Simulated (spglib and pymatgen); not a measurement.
```cif
data_Co8Hg4O16
_chemical_formula_sum 'Co8 Hg4 O16'
_space_group_name_H-M_alt 'P 1'
_space_group_IT_number 1
_cell_length_a 5.60717
_cell_length_b 11.47028
_cell_length_c 4.84842
_cell_angle_alpha 90.000
_cell_angle_beta 90.000
_cell_angle_gamma 90.000
loop_
_space_group_symop_operation_xyz
  'x, y, z'
loop_
_atom_site_label
_atom_site_type_symbol
_atom_site_fract_x
_atom_site_fract_y
_atom_site_fract_z
_atom_site_occupancy
Co1 Co 0.00000 0.75543 0.50336 1
Co2 Co 0.00000 0.24457 0.50336 1
Co3 Co 0.50000 0.74457 0.49664 1
Co4 Co 0.50000 0.25543 0.49664 1
Co5 Co 0.75000 0.75000 0.00000 1
Co6 Co 0.25000 0.25000 0.00000 1
Co7 Co 0.25000 0.75000 0.00000 1
Co8 Co 0.75000 0.25000 0.00000 1
Hg1 Hg 0.50000 0.00000 0.57438 1
Hg2 Hg 0.00000 0.50000 0.42562 1
Hg3 Hg 0.50000 0.50000 0.87882 1
Hg4 Hg 0.00000 0.00000 0.12118 1
O1 O 0.74883 0.66092 0.66717 1
O2 O 0.25117 0.33908 0.66717 1
O3 O 0.24883 0.83908 0.33283 1
O4 O 0.75117 0.16092 0.33283 1
O5 O 0.75117 0.83908 0.33283 1
O6 O 0.24883 0.16092 0.33283 1
O7 O 0.25117 0.66092 0.66717 1
O8 O 0.74883 0.33908 0.66717 1
O9 O 0.00000 0.83678 0.84400 1
O10 O 0.00000 0.16322 0.84400 1
O11 O 0.50000 0.66322 0.15600 1
O12 O 0.50000 0.33678 0.15600 1
O13 O 0.50000 0.83288 0.82471 1
O14 O 0.50000 0.16712 0.82471 1
O15 O 0.00000 0.66712 0.17529 1
O16 O 0.00000 0.33288 0.17529 1
```

Q: What is the symmetry of this crystal? Give space group, standard cell and sites.

A: Orthorhombic, point group mmm, Pearson symbol oP28; the primitive cell holds 28 atoms. Sites, in one of the equivalent choices of origin:

Space group Pmmn, origin choice 1 (No. 59); a = 5.6072 Å, b = 11.4703 Å, c = 4.8484 Å, α = 90.00°, β = 90.00°, γ = 90.00°

| atom | site | symmetry | x | y | z |
|---|---|---|---|---|---|
| Co | 4e | m.. | 0.0000 | 0.2446 | 0.5034 |
| Co | 4c | -1 | 0.2500 | 0.2500 | 0.0000 |
| Hg | 2b | mm2 | 0.0000 | 0.5000 | 0.4256 |
| Hg | 2a | mm2 | 0.0000 | 0.0000 | 0.1212 |
| O | 8g | 1 | 0.2488 | 0.1609 | 0.3328 |
| O | 4e | m.. | 0.5000 | 0.3368 | 0.1560 |
| O | 4e | m.. | 0.0000 | 0.3329 | 0.1753 |

Structure: Materials Project mp-770995, relaxed with DFT. Worked out with spglib and pymatgen to 0.01 Å.
